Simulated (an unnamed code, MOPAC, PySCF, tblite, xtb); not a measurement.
Potential energy surface of H3N (cation, charge +1), doublet: map of symmetric stretch and umbrella angle. Scanned: N-H bond length and angle between the N-H bonds and the threefold axis (90 = planar).

Computed with: GFN2-xTB, 300 K electronic temperature (tblite); UHF/def2-SVP (PySCF); FCI/cc-pVDZ = unnamed code with full CI/cc-pVDZ, frozen core; UHF/cc-pVDZ (unnamed code); MP2/cc-pVDZ = unnamed code with MP2 on UHF/cc-pVDZ, frozen core; CCSD/cc-pVDZ = CCSD on UHF/cc-pVDZ, frozen core in the unnamed code; CCSD(T)/cc-pVDZ = unnamed code with CCSD(T) on UHF/cc-pVDZ, frozen core; CASSCF(7,7)/cc-pVDZ (unnamed code); MRCISD+Q/cc-pVDZ = FIC MRCISD+Q on CASSCF(7,7)/cc-pVDZ, frozen core in the unnamed code; NEVPT2/cc-pVDZ = SC NEVPT2 on CASSCF(7,7)/cc-pVDZ, frozen core in the unnamed code; NEVPT4(SD)/cc-pVDZ = FIC NEVPT4(SD) on CASSCF(7,7)/cc-pVDZ, frozen core run with the unnamed code; CCSDT/cc-pVDZ = CCSDT on UHF/cc-pVDZ, frozen core in the unnamed code; CCSDT(Q)/cc-pVDZ = unnamed code with CCSDT(Q) on UHF/cc-pVDZ, frozen core; UKS-PBE0/cc-pVDZ = unrestricted PBE0/cc-pVDZ run with the unnamed code; UKS-PBE/cc-pVDZ = unrestricted PBE/cc-pVDZ run with the unnamed code; PM6, unrestricted, heats of formation (MOPAC); AM1, unrestricted, heats of formation (MOPAC); GFN1-xTB (xtb); UKS-B3LYP/6-31G* = unrestricted B3LYP/6-31G*, spherical d (PySCF); UHF/6-31G* = unrestricted Hartree-Fock/6-31G*, spherical d (PySCF 2.14.0); UKS-LDA (SVWN5)/6-31G* = unrestricted LDA (SVWN5)/6-31G*, spherical d (PySCF 2.14.0); UKS-B3LYP/3-21G = unrestricted B3LYP/3-21G in PySCF 2.14.0.

Energies in kJ/mol at chosen points (x: N-H bond length (Å); y: angle between the N-H bonds and the threefold axis (90 = planar) (°)), relative to x = 1.05, y = 90:

```tsv
method	(0.90, 90)	(0.99, 114.42)	(1.10, 98.92)	(0.90, 98.92)	(1.18, 114.42)	(0.93, 114.42)	(1.10, 117.79)
GFN2-xTB	122.7	74.9	26.7	131.7	133.4	141.6	99.5
UHF	115.8	95.9	39.3	126.2	202.5	159.9	153.3
FCI/cc-pVDZ	144.2	103.4	28.7	155.1	165.5	180.8	132.7
UHF/cc-pVDZ	113.3	95.3	39.3	124.0	200.9	159.4	152.4
MP2/cc-pVDZ	137.2	100.0	30.8	147.9	170.9	174.6	134.3
CCSD/cc-pVDZ	142.4	103.2	29.5	153.3	168.6	179.8	134.4
CCSD(T)/cc-pVDZ	143.7	103.3	28.9	154.7	166.3	180.5	133.1
CASSCF(7,7)/cc-pVDZ	150.0	102.2	25.4	160.1	154.8	181.5	125.5
MRCISD+Q/cc-pVDZ	143.8	103.3	28.8	154.7	166.0	180.5	132.9
NEVPT2/cc-pVDZ	146.4	105.3	28.0	157.7	163.5	183.5	132.3
NEVPT4(SD)/cc-pVDZ	144.3	103.5	28.7	155.2	165.6	180.9	132.7
CCSDT/cc-pVDZ	144.0	103.4	28.8	154.9	165.9	180.6	132.9
CCSDT(Q)/cc-pVDZ	144.2	103.5	28.7	155.1	165.6	180.8	132.7
UKS-PBE0/cc-pVDZ	137.4	100.8	29.9	148.2	168.3	174.8	133.6
UKS-PBE/cc-pVDZ	152.4	105.1	24.3	163.3	150.6	185.4	124.5
PM6	45.2	96.1	30.4	56.5	171.6	128.6	147.6
AM1	72.8	102.0	42.1	85.2	206.8	152.1	164.2
GFN1-xTB	106.6	73.4	32.1	115.9	154.3	132.5	112.7
UKS-B3LYP/6-31G*	132.5	106.2	31.7	143.8	174.6	177.3	143.0
UHF/6-31G*	101.4	98.1	43.2	112.5	212.7	156.5	163.8
UKS-LDA (SVWN5)/6-31G*	154.2	111.8	25.4	165.4	157.2	191.3	133.3
UKS-B3LYP/3-21G	142.1	120.3	27.9	155.4	166.1	198.5	145.8
```
